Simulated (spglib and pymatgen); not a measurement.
```
CELL_PARAMETERS angstrom
      3.96118    -3.97414     0.00000
      3.96118     3.97414     0.00000
     -3.69089     0.00000     7.12950
ATOMIC_POSITIONS crystal
  Na 0.55370 0.48050 0.49320
  Na 0.48050 0.55370 0.99320
  H  0.47960 0.87440 0.77630
  H  0.87440 0.47960 0.27630
  H  0.21070 0.71710 0.68090
  H  0.71710 0.21070 0.18090
  H  0.17160 0.09100 0.00080
  H  0.09100 0.17160 0.50080
  S  0.88300 0.11660 0.74930
  S  0.11660 0.88300 0.24930
  O  0.87750 0.84370 0.65810
  O  0.84370 0.87750 0.15810
  O  0.91110 0.26630 0.63390
  O  0.26630 0.91110 0.13390
  O  0.14300 0.20920 0.92520
  O  0.20920 0.14300 0.42520
  O  0.67440 0.18300 0.82080
  O  0.18300 0.67440 0.32080
  O  0.39150 0.70130 0.73450
  O  0.70130 0.39150 0.23450
```

Task: Convert this structure to an XYZ file.

Result: 
```xyz
20
Lattice="3.9612 -3.9741 0.0000 3.9612 3.9741 0.0000 -3.6909 0.0000 7.1295" Properties=species:S:1:pos:R:3 pbc="T T T"
Na     2.2763    -0.2909     3.5163
Na     0.4309     0.2909     7.0810
H      2.4982     1.5690     5.5346
H      4.3437    -1.5690     1.9699
H      1.1621     2.0125     4.8545
H      3.0075    -2.0125     1.2897
H      1.0373    -0.3203     0.0057
H     -0.8082     0.3203     3.5705
S      1.1940    -3.0458     5.3421
S      3.0395     3.0458     1.7774
O      4.3890    -0.1343     4.6919
O      6.2345     0.1343     1.1272
O      2.3242    -2.5625     4.5194
O      4.1697     2.5625     0.9546
O     -2.0197     0.2631     6.5962
O     -0.1742    -0.2631     3.0315
O      0.3668    -1.9529     5.8519
O      2.2123     1.9529     2.2871
O      1.6178     1.2312     5.2366
O      3.4633    -1.2312     1.6719
```

Coordinates from mp-696347 of the Materials Project (computed, not measured). Analysis: spglib and pymatgen, 0.01 Å.
